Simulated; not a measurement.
Species: C₂H₃BO, SMILES `C=C=BO` (C–B–O–H torsion 180°) (charge 0, multiplicity 1).

Question: Give a relaxed geometry from PBE-D3(BJ)/def2-TZVP run with an electronic-structure code.

Answer: Several could match; the one computed here: the end point of this relaxation, one of several conformers (outside a Z-matrix the atoms follow the SMILES, hydrogens last).
Bond lengths (Å): C1–C2 1.322, C1–H5 1.100, C1–H6 1.100, C2–B3 1.368, B3–O4 1.333, O4–H7 0.974. Angles (°): C2–C1–H5 122.4, C2–C1–H6 122.7, H5–C1–H6 114.9, C1–C2–B3 178.1, C2–B3–O4 175.4, B3–O4–H7 114.9.
